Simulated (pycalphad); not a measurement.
# Freezing of Al-Zn-Sn alloys with rising Zn

Computed with pycalphad from the COST 507 light-alloy database (1999), at 1 atm. The data set is of 1999 and partly superseded. Phase fractions are per mole of atoms.

Scheil-Gulliver runs (no diffusion in the solid, steps of 2 K) beside full equilibrium.

```json
[
 {"alloy": "Al-2.8Zn-6.5Sn (at.%)", "liquidus (K)": "891", "Scheil, half solid (K)": "868", "Scheil, 80 % solid (K)": "834", "Scheil, invariant end (K)": "471", "liquid left at that end": "0.07", "equilibrium solidus (K)": "483"},
 {"alloy": "Al-5.59Zn-6.5Sn (at.%)", "liquidus (K)": "882", "Scheil, half solid (K)": "856", "Scheil, 80 % solid (K)": "806", "Scheil, invariant end (K)": "471", "liquid left at that end": "0.07", "equilibrium solidus (K)": "471"},
 {"alloy": "Al-8.39Zn-6.5Sn (at.%)", "liquidus (K)": "874", "Scheil, half solid (K)": "845", "Scheil, 80 % solid (K)": "775", "Scheil, invariant end (K)": "471", "liquid left at that end": "0.08", "equilibrium solidus (K)": "471"},
 {"alloy": "Al-11.19Zn-6.5Sn (at.%)", "liquidus (K)": "866", "Scheil, half solid (K)": "833", "Scheil, 80 % solid (K)": "737", "Scheil, invariant end (K)": "471", "liquid left at that end": "0.08", "equilibrium solidus (K)": "471"},
 {"alloy": "Al-16.78Zn-6.5Sn (at.%)", "liquidus (K)": "851", "Scheil, half solid (K)": "811", "Scheil, 80 % solid (K)": "613", "Scheil, invariant end (K)": "471", "liquid left at that end": "0.08", "equilibrium solidus (K)": "471"}
]
```
